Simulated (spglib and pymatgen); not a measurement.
CdAu: a form to analyse

CdAu: orthorhombic, a = 4.7768 Å, b = 3.0346 Å, c = 5.2126 Å, α = 90.00°, β = 90.00°, γ = 90.00°.

Compute d for (1 -1 2) and (001) and their interplanar angle.

d(1 -1 2) = 1.827 Å, d(001) = 5.213 Å, angle between normals 45.5°; both lie in the zone [-1 -1 0].

Compute d for (2 0 -1) and (111) and their interplanar angle.

d(2 0 -1) = 2.171 Å, d(111) = 2.299 Å, angle between normals 75.3°; both lie in the zone [1 -3 2].

Compute d for (302) and (-1 2 0) and their interplanar angle.

d(302) = 1.359 Å, d(-1 2 0) = 1.446 Å, angle between normals 105.0°; both lie in the zone [-2 -1 3].

The structure is the DFT-relaxed one (GGA, GGA+U or r2SCAN) of Materials Project entry mp-1404. (spglib and pymatgen; tolerance 0.01 Å.)
